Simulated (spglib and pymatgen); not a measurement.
**Bi₂AuO₅ in P4/ncc**

```cif
data_Au4Bi8O20
_chemical_formula_sum 'Bi8 Au4 O20'
_space_group_name_H-M_alt 'P4/ncc :1'
_space_group_IT_number 130
_space_group_name_Hall 'P 4ab 2n -1ab'
_cell_length_a 8.65175
_cell_length_b 8.65175
_cell_length_c 5.76529
_cell_angle_alpha 90.000
_cell_angle_beta 90.000
_cell_angle_gamma 90.000
loop_
_space_group_symop_operation_xyz
  'x, y, z'
  '-y+1/2, x+1/2, z'
  '-x, -y, z'
  'y+1/2, -x+1/2, z'
  'x+1/2, -y+1/2, -z+1/2'
  '-y, -x, -z+1/2'
  '-x+1/2, y+1/2, -z+1/2'
  'y, x, -z+1/2'
  '-x+1/2, -y+1/2, -z'
  'y, -x, -z'
  'x+1/2, y+1/2, -z'
  '-y, x, -z'
  '-x, y, z+1/2'
  'y+1/2, x+1/2, z+1/2'
  'x, -y, z+1/2'
  '-y+1/2, -x+1/2, z+1/2'
loop_
_atom_site_label
_atom_site_type_symbol
_atom_site_symmetry_multiplicity
_atom_site_Wyckoff_symbol
_atom_site_fract_x
_atom_site_fract_y
_atom_site_fract_z
_atom_site_occupancy
Bi1 Bi 8 f 0.14778 0.14778 0.25000 1
Au1 Au 4 c 0.00000 0.50000 0.10075 1
O1 O 16 g 0.21474 0.41969 0.11469 1
O2 O 4 b 0.00000 0.00000 0.00000 1
```

Q: Describe the stacking of atomic layers parallel to (100) and the surface mesh of an ideal cut.

A: Surface mesh 5.765 Å × 8.652 Å, angle 90.0°, area 49.88 Å². The stacking repeats (up to a lateral shift) every 8.652 Å. Layers (atoms within 0.1 Å grouped), per mesh:

```csv
layer,height (Å),atoms,gap to next (Å)
1,0.00,O2,0.58
2,0.58,Bi2,0.58
3,1.16,O2,0.61
4,1.77,O2,0.58
5,2.35,Bi2,0.58
6,2.94,O2,0.69
7,3.63,Au2 O2,0.69
8,4.33,O2,0.58
9,4.91,Bi2,0.58
10,5.49,O2,0.61
11,6.10,O2,0.58
12,6.68,Bi2,0.58
13,7.26,O2,0.69
14,7.96,Au2 O2,0.69
```

Coordinates from mp-618309 of the Materials Project (computed, not measured). By spglib and pymatgen, symprec 0.01 Å.
